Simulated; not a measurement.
**2H-HfCl2 bilayer (AA) in a perpendicular field**

Wanted: the out-of-plane response of the 2H-HfCl2 bilayer (AA). A positive field points along +c.

Calculated with an electronic-structure code; plane-wave DFT, PBE-D3(BJ), built-in PAW, in the first sound run; inputs show where later runs differ.

## Step 1: Set-up

The cell holds 6 atoms: 4 Cl and 2 Hf. Cell: a = 3.561 Å, b = 3.561 Å, c = 51.217 Å, α = 90.0°, β = 90.0°, γ = 120.0°. Regions: layer 1: 2H-HfCl2, 3 atoms (2 Cl and 1 Hf); layer 2: 2H-HfCl2, 3 atoms (2 Cl and 1 Hf). Vacuum lies along c.

## Step 2: Relaxing the slab

The starting cell is a guess, so the in-plane lattice and the atoms are relaxed first, with the slab cut off from its images along the normal.

input.yaml

```yaml
crystal:
  lattice:
    - [3.5607, 0.0, 0.0]
    - [-1.78035, 3.0836566553, 0.0]
    - [0.0, 0.0, 51.2169069182]
  atoms:
    - { symbol: Cl, position: [0.3333333333, 0.6666666667, 0.4012346945] }
    - { symbol: Hf, position: [0.0, 0.0, 0.4354856252] }
    - { symbol: Cl, position: [0.3333333333, 0.6666666667, 0.4697365559] }
    - { symbol: Cl, position: [0.3333333333, 0.6666666667, 0.5302634441] }
    - { symbol: Hf, position: [0.0, 0.0, 0.5645143748] }
    - { symbol: Cl, position: [0.3333333333, 0.6666666667, 0.5987653055] }
  periodic: [true, true, false]
kpoints:
  mp_grid: { grid: [12, 12, 1] }
hamiltonian:
  xc: pbe
  dispersion: d3bj
scf:
  occupations: { method: fermi_dirac, width: 0.05 }
  convergence: { dr2_threshold: 1.0e-09 }
relax:
  f_tol: 0.004
  max_steps: 90
  cell: {}
output:
  write_potential: true
  write_density: true
  volumetric_format: npy
```

Started as:

```sh
dft run input.yaml --threads 4 --pin off --max-ram 6144MiB --backend cpu --events-out ev --progress --plain --runs-dir out
```

Numbers of over 12 decimals in the logs are rounded to 6 here.

The program printed:

```text
Warning: relax.cell: scf.convergence.dr2_threshold = 1e-9 eV is looser than the 1.48261652909e-10 eV advised for a relaxation that steers and ends on the stress (1e-10 eV for each atom of the cell: 6, times the square of relax.cell.stress_2d_tol = 0.05 N/m over 20.1 Å (the atoms' height at the walk's start and 5 Å past either face), 2.485e-2 GPa, over a crystal's default 0.05). What an SCF threshold leaves in a stress goes as its square root, and in the free energy as the threshold itself, and one threshold admits the most on a small cell: [figures from the program's tests cut] Set scf.convergence.dr2_threshold to 1.48261652909e-10 eV or tighter. [rest of the remark cut]
Engine: dft, aarch64-unknown-linux-gnu
Pseudopotentials: kind: paw
Pseudopotential: Cl, paw, valence charge 7, recommended cutoff 420 eV (normal), Cl.paw
Pseudopotential: Hf, paw, valence charge 26, recommended cutoff 420 eV (normal), Hf.paw
Functional definition: PBE
  parameter kappa = 0.804
  parameter beta = 0.066725
  exchange = pbe_x(kappa = kappa, mu = beta*pi^2/3)
  correlation = pbe_c(beta = beta)
Crystal: 6 atoms, lattice volume = 562.360 Å³
Basis set: ecut = 420 eV, 10845 PW (Γ), exchange–correlation on 48×48×720 points (8 copies of the dense FFT grid, shifted against one another)
Bands: 48, of which v1, the nominal top of the filled ones, is band 40 counted from 1 (39 counted from 0)
Symmetry: 12 space group operations
Space group: P-6m2 (ITA 187), of the structure as read, at distance tolerance 8.3e-5 Å
k-points: 19 of 144 (time reversal used)
Non-local potential: Cl, projectors of the file, l = 0: 2, l = 1: 2, l = 2: 2
Non-local potential: Hf, projectors of the file, l = 0: 3, l = 1: 2, l = 2: 2, l = 3: 3
PAW form: soft (Blöchl's): semilocal exchange-correlation on the pseudo side does not see the compensation charge
PAW one-centre angular grid: Cl, 110 points (default); XC on 64 Gauss nodes
PAW one-centre angular grid: Hf, 590 points (default); XC on 64 Gauss nodes
Initial density: superposition of atomic densities (neutral atoms: chi_scale 0, normalization atom), corrected by the library's trained network
Initial wavefunctions: pseudopotential atomic-orbital guess
Functional: x = pbe(κ = 0.804, μ = 0.219515), c = pbe(β = 0.066725)
SCF iter   1: F=—  HF=-35770.362149 eV  |F-HF|=—  |Δ(HF+E_count)|=         —  Δρ=2.14e-3  dr2=3.37e-2  ethr=1.77e-3  ⟨swp⟩=12.3  Hψ=5022  notcnv=0
preconditioner: auto → Resta (q_TF=auto, 1.971 Å⁻¹)  ε∞=2.0  [insulator: Δε(μ)=1.010 eV  Ē_g=12.409 eV  σ=0.050 eV  W_gap=1.00  n_scr=32 (ndim 8)  ℏωp=12.5 eV  f_vac=0.742  D(μ)=0.00/eV (n_scr^D=0)  ε∞_Penn≈2.0  vacuum switching on, ρ_ref=1.1e-2 e/Å³]
SCF iter   2: F=—  HF=-35770.363241 eV  |F-HF|=—  |Δ(HF+E_count)|=   1.09e-3  Δρ=1.01e-3  dr2=6.45e-3  ethr=4.21e-5  ⟨swp⟩=3.2  Hψ=2567  notcnv=0  defer=36
SCF iter   3: F=—  HF=-35770.364831 eV  |F-HF|=—  |Δ(HF+E_count)|=   1.59e-3  Δρ=4.40e-4  dr2=1.44e-3  ethr=8.07e-6  ⟨swp⟩=3.5  Hψ=1882  notcnv=0  defer=36
SCF iter   4: F=—  HF=-35770.365278 eV  |F-HF|=—  |Δ(HF+E_count)|=   4.47e-4  Δρ=1.30e-4  dr2=1.29e-4  ethr=1.81e-6  ⟨swp⟩=3.3  Hψ=1938  notcnv=0  defer=36
SCF iter   5: F=—  HF=-35770.365304 eV  |F-HF|=—  |Δ(HF+E_count)|=   2.64e-5  Δρ=5.06e-5  dr2=4.04e-5  ethr=1.61e-7  ⟨swp⟩=3.0  Hψ=1828  notcnv=0  defer=36
SCF iter   6: F=—  HF=-35770.365256 eV  |F-HF|=—  |Δ(HF+E_count)|=   4.78e-5  Δρ=1.61e-5  dr2=4.49e-6  ethr=5.05e-8  ⟨swp⟩=3.0  Hψ=1537  notcnv=0  defer=36
SCF iter   7: F=—  HF=-35770.365320 eV  |F-HF|=—  |Δ(HF+E_count)|=   6.39e-5  Δρ=6.51e-6  dr2=2.17e-7  ethr=5.61e-9  ⟨swp⟩=3.0  Hψ=1822  notcnv=0  defer=36
SCF iter   8: F=—  HF=-35770.365321 eV  |F-HF|=—  |Δ(HF+E_count)|=   4.99e-7  Δρ=2.76e-6  dr2=2.88e-8  ethr=2.71e-10  ⟨swp⟩=3.4  Hψ=1968  notcnv=0  defer=36
SCF iter   9: F=—  HF=-35770.365321 eV  |F-HF|=—  |Δ(HF+E_count)|=   2.03e-7  Δρ=3.85e-7  dr2=1.24e-9  ethr=3.61e-11  ⟨swp⟩=3.4  Hψ=1995  notcnv=0  defer=36
SCF iter  10: F=-35770.365321 eV  HF=-35770.365321 eV  |F-HF|=3.78e-10  |Δ(HF+E_count)|=   1.09e-9  Δρ=9.36e-8  dr2=2.90e-11  ethr=1.25e-12  ⟨swp⟩=11.6  Hψ=7260  notcnv=0
SCF 1 converged in 10 iterations: F = -35770.365321 eV  dr2 = 2.90e-11
  greatest PAW one-centre occupation: 0.998 electrons in one spin orbital (limit 2), on the Hf atom at site 1 (counted from 0), in its partial waves of l = 3
relax step   1: F+E_penalty+E_count = -35770.36532086 eV  Δ(F+E_penalty+E_count) = +0.000e0 eV  max|allowed force component| = 1.110e0 eV/Å  Δτ_max = 0.0000 Å  P = -15.396 N/m  Ω = 562.360 Å³  fix = [c, alpha, beta]  reactions: c -0.000 N/m  (10 SCF iters, accepted)
Crystal: 6 atoms, lattice volume = 508.973 Å³
Basis set: ecut = 420 eV, 10011 PW (Γ), exchange–correlation on 48×48×720 points (8 copies of the dense FFT grid, shifted against one another)
Initial density: handed on by an earlier stage of this run
Initial wavefunctions: those handed on with the density
iter 1 solved again at ethr=9.73e-4 eV; its pass at ethr=3.10e-3 eV (dr2=7.79e-1 eV) is discarded
SCF iter   1: F=—  HF=-35771.265813 eV  |F-HF|=—  |Δ(HF+E_count)|=         —  Δρ=6.73e-3  dr2=7.76e-1  ethr=9.73e-4  ⟨swp⟩=2.0  Hψ=6145  notcnv=0
preconditioner: auto → Resta (q_TF=auto, 2.004 Å⁻¹)  ε∞=2.0  [insulator: Δε(μ)=1.345 eV  Ē_g=12.910 eV  σ=0.050 eV  W_gap=1.00  n_scr=32 (ndim 8)  ℏωp=13.2 eV  f_vac=0.745  D(μ)=0.00/eV (n_scr^D=0)  ε∞_Penn≈2.0  vacuum switching on, ρ_ref=1.2e-2 e/Å³]
SCF iter   2: F=—  HF=-35771.103366 eV  |F-HF|=—  |Δ(HF+E_count)|=   1.62e-1  Δρ=2.75e-3  dr2=4.89e-2  ethr=9.70e-4  ⟨swp⟩=4.3  Hψ=1775  notcnv=0
SCF iter   3: F=—  HF=-35771.090917 eV  |F-HF|=—  |Δ(HF+E_count)|=   1.24e-2  Δρ=1.27e-3  dr2=6.00e-3  ethr=6.11e-5  ⟨swp⟩=3.3  Hψ=2241  notcnv=0  defer=44
SCF iter   4: F=—  HF=-35771.090864 eV  |F-HF|=—  |Δ(HF+E_count)|=   5.34e-5  Δρ=3.03e-4  dr2=7.75e-4  ethr=7.50e-6  ⟨swp⟩=2.9  Hψ=1702  notcnv=0  defer=44
SCF iter   5: F=—  HF=-35771.090896 eV  |F-HF|=—  |Δ(HF+E_count)|=   3.24e-5  Δρ=1.47e-4  dr2=2.46e-4  ethr=9.69e-7  ⟨swp⟩=3.8  Hψ=2175  notcnv=0  defer=44
SCF iter   6: F=—  HF=-35771.090884 eV  |F-HF|=—  |Δ(HF+E_count)|=   1.17e-5  Δρ=6.13e-5  dr2=1.22e-5  ethr=3.08e-7  ⟨swp⟩=2.6  Hψ=1265  notcnv=0  defer=44
SCF iter   7: F=—  HF=-35771.090849 eV  |F-HF|=—  |Δ(HF+E_count)|=   3.54e-5  Δρ=1.78e-5  dr2=1.58e-6  ethr=1.52e-8  ⟨swp⟩=3.1  Hψ=2062  notcnv=0  defer=44
SCF iter   8: F=—  HF=-35771.090912 eV  |F-HF|=—  |Δ(HF+E_count)|=   6.35e-5  Δρ=6.48e-6  dr2=1.65e-7  ethr=1.97e-9  ⟨swp⟩=2.9  Hψ=2014  notcnv=0  defer=44
[...]
SCF iter   6: F=—  HF=-35771.245276 eV  |F-HF|=—  |Δ(HF+E_count)|=   3.24e-6  Δρ=3.64e-5  dr2=4.41e-6  ethr=1.41e-7  ⟨swp⟩=2.9  Hψ=1540  notcnv=0  defer=5
SCF iter   7: F=—  HF=-35771.245327 eV  |F-HF|=—  |Δ(HF+E_count)|=   5.09e-5  Δρ=8.92e-6  dr2=3.10e-7  ethr=5.52e-9  ⟨swp⟩=3.4  Hψ=2239  notcnv=0  defer=5
SCF iter   8: F=—  HF=-35771.245327 eV  |F-HF|=—  |Δ(HF+E_count)|=   6.51e-8  Δρ=4.09e-6  dr2=4.55e-8  ethr=3.88e-10  ⟨swp⟩=3.4  Hψ=2243  notcnv=0  defer=5
SCF iter   9: F=—  HF=-35771.245327 eV  |F-HF|=—  |Δ(HF+E_count)|=   3.58e-8  Δρ=9.17e-7  dr2=3.34e-9  ethr=5.69e-11  ⟨swp⟩=2.9  Hψ=1842  notcnv=0  defer=5
SCF iter  10: F=-35771.245327 eV  HF=-35771.245327 eV  |F-HF|=9.46e-11  |Δ(HF+E_count)|=   1.46e-9  Δρ=2.11e-7  dr2=2.06e-10  ethr=1.25e-12  ⟨swp⟩=12.8  Hψ=7912  notcnv=0
SCF 3 converged in 10 iterations: F = -35771.245327 eV  dr2 = 2.06e-10
relax step   3: F+E_penalty+E_count = -35771.24532685 eV  Δ(F+E_penalty+E_count) = -1.544e-1 eV  max|allowed force component| = 8.216e-2 eV/Å  Δτ_max = 0.1910 Å  P = +0.479 N/m  Ω = 484.512 Å³  energy of the carried Pulay correction = +1.641e-3 eV  fix = [c, alpha, beta]  reactions: c +0.000 N/m  (10 SCF iters, accepted)
[...]
relax step   4: F+E_penalty+E_count = -35771.24646900 eV  Δ(F+E_penalty+E_count) = -1.142e-3 eV  max|allowed force component| = 5.315e-2 eV/Å  Δτ_max = 0.1054 Å  P = -0.772 N/m  Ω = 489.957 Å³  energy of the carried Pulay correction = +1.518e-3 eV  fix = [c, alpha, beta]  reactions: c -0.000 N/m  (10 SCF iters, accepted)
[...]
relax step   5: F+E_penalty+E_count = -35771.24945368 eV  Δ(F+E_penalty+E_count) = -2.985e-3 eV  max|allowed force component| = 9.520e-3 eV/Å  Δτ_max = 0.0483 Å  P = -0.042 N/m  Ω = 487.803 Å³  energy of the carried Pulay correction = +1.567e-3 eV  fix = [c, alpha, beta]  reactions: c -0.000 N/m  (9 SCF iters, accepted)
[...]
relax step   6: F+E_penalty+E_count = -35771.24953439 eV  Δ(F+E_penalty+E_count) = -8.071e-5 eV  max|allowed force component| = 2.785e-3 eV/Å  Δτ_max = 0.0116 Å  P = +0.002 N/m  Ω = 487.664 Å³  energy of the carried Pulay correction = +1.570e-3 eV  fix = [c, alpha, beta]  reactions: c +0.000 N/m  (8 SCF iters, accepted)
Initial wavefunctions: pseudopotential atomic-orbital guess (no wavefunctions were taken with the density)
iter 1 solved again at ethr=1.43e-7 eV; its pass at ethr=3.10e-3 eV (dr2=1.14e-4 eV) is discarded
SCF iter   1: F=—  HF=-35771.248211 eV  |F-HF|=—  |Δ(HF+E_count)|=         —  Δρ=4.10e-5  dr2=9.60e-7  ethr=1.43e-7  ⟨swp⟩=6.9  Hψ=9817  notcnv=0
preconditioner: auto → Resta (q_TF=auto, 2.019 Å⁻¹)  ε∞=2.1  [insulator: Δε(μ)=0.895 eV  Ē_g=12.839 eV  σ=0.050 eV  W_gap=1.00  n_scr=32 (ndim 8)  ℏωp=13.5 eV  f_vac=0.737  D(μ)=0.00/eV (n_scr^D=0)  ε∞_Penn≈2.1  vacuum switching on, ρ_ref=1.2e-2 e/Å³]
SCF iter   2: F=—  HF=-35771.248012 eV  |F-HF|=—  |Δ(HF+E_count)|=   1.99e-4  Δρ=3.34e-5  dr2=3.00e-6  ethr=1.20e-9  ⟨swp⟩=4.1  Hψ=2793  notcnv=0
SCF iter   3: F=—  HF=-35771.248011 eV  |F-HF|=—  |Δ(HF+E_count)|=   5.46e-7  Δρ=1.46e-5  dr2=3.09e-7  ethr=1.20e-9  ⟨swp⟩=2.9  Hψ=1927  notcnv=0
SCF iter   4: F=—  HF=-35771.248012 eV  |F-HF|=—  |Δ(HF+E_count)|=   2.02e-7  Δρ=5.78e-6  dr2=1.03e-7  ethr=3.86e-10  ⟨swp⟩=2.9  Hψ=1938  notcnv=0
SCF iter   5: F=—  HF=-35771.248012 eV  |F-HF|=—  |Δ(HF+E_count)|=   2.45e-8  Δρ=1.64e-6  dr2=3.02e-9  ethr=1.28e-10  ⟨swp⟩=3.1  Hψ=1899  notcnv=0
SCF iter   6: F=-35771.248012 eV  HF=-35771.248012 eV  |F-HF|=1.05e-9  |Δ(HF+E_count)|=   5.16e-9  Δρ=3.51e-7  dr2=2.72e-10  ethr=1.25e-12  ⟨swp⟩=17.3  Hψ=8716  notcnv=0
SCF 7 converged in 6 iterations: F = -35771.248012 eV  dr2 = 2.72e-10
relax step   7: F+E_penalty+E_count = -35771.24801160 eV  Δ(F+E_penalty+E_count) = +1.523e-3 eV  max|allowed force component| = 2.785e-3 eV/Å  Δτ_max = 0.0000 Å  P = +0.001 N/m  Ω = 487.664 Å³  fix = [c, alpha, beta]  reactions: c +0.000 N/m  stress off target by 6.57e-4 N/m on what of the cell is left free  SCF on the basis re-selected at this cell (its energy is not comparable with the rows above)  (6 SCF iters)
basis re-selected at this cell: Δ(F+E_penalty+E_count) = +1.523e-3 eV, ΔP = -0.001 N/m vs the last step (what re-selecting the basis moved, of the pressure what is left beyond the Pulay correction that the steps carried, after the strain that the cell walked since its last selection, with what the two solves' SCF thresholds leave and, on support functions, any second-order correction that the steps lacked; it is no m [...]
WARN: The output density's exchange-correlation potential varies sharply where the density is thin. Do not read a vacuum level from v_tot or v_xc, or from such a field of the output density. On a cell that repeats whose density bears no net charge and no dipole along the vacuum's axis use v_es (v_loc + v_h of the components); under efield.dipole_correction with no amplitude use v_es + v_field, which holds any externa [...]
SCF converged after 6 iterations
Free energy (F): -35771.248012 eV
Harris-Foulkes:  -35771.248012 eV  (|F-HF|=1.05e-9)
Internal energy: -35771.247997 eV  (E = F + TS)
E sigma→0 (E₀):  -35771.248005 eV
Entropy (-TS):   -0.000014 eV (-0.002 meV/atom)
Fermi energy:    -3.287885 eV
--- Per-component energies (eV) ---
  E_band       = -1573.609368
  E_kinetic    = 1494.890313
  E_local      = -540184.997032  (includes V_loc(G=0)·N_el)
  E_nonlocal   = -2375.597307
  E_hartree    = 268823.751255
  E_xc         = -1029.087567
  E_vxc        = -1021.917250  (∫ρ·V_xc dr)
  E_paw        = -16489.173155  (= ΣΔE_a)
  E_vpaw       = 2866.504244  (= ΣTr[D̂ρ^β])
  E_aug_tail   = 0.000353  (compensation charges beyond the density's cutoff)
  E_ewald      = 253990.462741
  E_disp       = -1.497598  (pairwise vdW)
  E_smearing   = -0.000014  (= −TS)
  E_closure    = 0.000000  (closes the sum)
  Σ components = -35771.248012   (vs F -35771.248012, Δ=0.00e0)
--- Forces (eV/Å), atoms counted from 1 ---
  atom   1  Cl     0.00000000    -0.00000000     0.00095965
  atom   2  Hf     0.00000000     0.00000000    -0.00278469
  atom   3  Cl    -0.00000000    -0.00000000     0.00146543
  atom   4  Cl    -0.00000000    -0.00000000    -0.00146543
  atom   5  Hf     0.00000000     0.00000000     0.00278469
  atom   6  Cl     0.00000000    -0.00000000    -0.00095965
  max |Σ_I F_I| component: 3.82e-17 eV/Å
--- 2D stress c σ (N/m, compression-positive) ---
        0.000657      -0.000000      -0.000000
        0.000000       0.000657      -0.000000
       -0.000000      -0.000000       0.000000
  P = ½ c Tr σ = 0.0007 N/m
--- Band table (eV; the first three rows and the last of 19) ---
  k-point 0: bands = [... 36 lower, -8.0856, -8.0856, -4.7489, -4.4382, -2.3558, -2.3558, -2.3316, -2.3316, ... 4 higher]
  k-point 1: bands = [... 36 lower, -8.1968, -8.1759, -4.7008, -4.4344, -2.5264, -2.4518, -2.2496, -2.2252, ... 4 higher]
  k-point 2: bands = [... 36 lower, -8.3680, -8.3538, -4.6502, -4.4992, -2.7436, -2.5396, -1.9133, -1.8888, ... 4 higher]
  k-point 18: bands = [... 36 lower, -9.4734, -9.1697, -3.7188, -3.6930, -1.4430, -1.2047, -1.0398, -1.0359, ... 4 higher]
  the weakly bound empty levels are not read free of the cell's end (no_gap_told)
--- Relaxed structure (6 steps of the walk, 6 accepted, 1 SCFs on fresh bases) ---
  F+E_penalty+E_count = -35771.24801160 eV   max|allowed force component| = 2.785e-3 eV/Å   (the final SCF, on the basis selected at the relaxed cell)
  cell:  # Å, volume = 487.6641 Å³
    - [3.315800, -1.3594654714356626e-17, 0]
    - [-1.657900, 2.871567, 0]
    - [0, 0, 51.2169069182]
  atoms:
    - { symbol: Cl, position: [0.333333, 0.666667, 0.398200] }
    - { symbol: Hf, position: [8.99918173550576e-19, -2.878355989888598e-17, 0.432104] }
    - { symbol: Cl, position: [0.333333, 0.666667, 0.465941] }
    - { symbol: Cl, position: [0.333333, 0.666667, 0.534059] }
    - { symbol: Hf, position: [-8.999181735505745e-19, -2.8783559898885975e-17, 0.567896] }
    - { symbol: Cl, position: [0.333333, 0.666667, 0.601800] }
```

Elapsed: 89 s, on 4 threads of Arm Neoverse V2, shared host; peak memory 1.1 GiB.

Relaxation path:

```csv
step,energy less that of the first step (eV),largest force component (eV/Å),volume (Å³)
1,0.0000,1.1101,562.36
2,-0.7256,0.7755,508.97
3,-0.8800,0.0822,484.51
4,-0.8811,0.0531,489.96
5,-0.8841,0.0095,487.80
6,-0.8842,0.0028,487.66
7*,-0.8827,0.0028,487.66
```

Relaxation steps marked * repeat the geometry before them on a plane-wave basis chosen anew for their cell, so energy and pressure can jump there.

The run keeps the 12 symmetry operations that it works with, so distortions that break them were not tested.

```csv
cell as run,before,after,change
a (Å),3.561,3.316,-6.9 %
b (Å),3.561,3.316,-6.9 %
```

The atoms that moved most (Å, along periodic axes as changes of fractional coordinates times the final cell, across vacuum about the mean position):

```csv
atom,dx,dy,dz,length
Cl4,0.000,0.000,0.194,0.194
Cl3,0.000,0.000,-0.194,0.194
Hf5,0.000,0.000,0.173,0.173
Hf2,0.000,0.000,-0.173,0.173
Cl1,0.000,0.000,-0.155,0.155
Cl6,0.000,0.000,0.155,0.155
```

Final coordinates:

```xyz
6
Lattice="3.3158 0.0000 0.0000 -1.6579 2.8716 0.0000 0.0000 0.0000 51.2169" Properties=species:S:1:pos:R:3
Cl    0.0000    1.9144   20.3946
Hf    0.0000    0.0000   22.1311
Cl    0.0000    1.9144   23.8640
Cl    0.0000    1.9144   27.3529
Hf    0.0000    0.0000   29.0859
Cl    0.0000    1.9144   30.8223
```

The lattice constant a goes from 3.561 to 3.316 Å.

(Part 1 of 4 ends here.)

[Logs are printed without paths, hosts, clocks, repeated set-up lines and the standing remarks that a program may print on its own settings, such as how far it seeks lower states.]

[Hosts, paths, dates, database ids (printed as entryN), source tags and the programs' standing remarks are cut or masked in the printed files.]

[Maps of the electrostatic potential energy from the program leave out the sawtooth potential of an applied field or a dipole correction, so their vacuum need not be flat; planar profiles and work functions include it.]
